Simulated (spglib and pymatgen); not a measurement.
**LiFe(SeO₃)₂: one structure**

Space group I-42d (No. 122); a = b = 10.849 Å, c = 10.157 Å, α = β = γ = 90.00°

```csv
atom,site,symmetry,x,y,z
Li,8d,.2.,0.4354,0.2500,0.1250
Fe,8d,.2.,0.2500,0.2126,0.3750
Se,16e,1,0.2257,0.0547,0.0916
O,16e,1,0.2919,0.0715,0.2467
O,16e,1,0.3176,0.1589,0.0046
O,16e,1,0.0820,0.2096,0.2909
```

Primitive lattice vectors (Å):
```
-5.4243   5.4243   5.0785
 5.4243  -5.4243   5.0785
 5.4243   5.4243  -5.0785
```

Question: Give the reciprocal lattice vectors (with 2π) and the volume of the Brillouin zone.

Answer: rows in 1/Å:
```
0.0000  0.5792  0.6186
0.5792  0.0000  0.6186
0.5792  0.5792  0.0000
```

Zone volume 0.4150 Å⁻³.

Question: Reduce the Γ-centred 6×6×6 Monkhorst–Pack mesh by symmetry and time reversal: how many points are left?

Answer: 30 of 216.

The structure is the DFT-relaxed one (GGA, GGA+U or r2SCAN) of Materials Project entry mp-558555. Analysis: spglib and pymatgen, 0.01 Å.
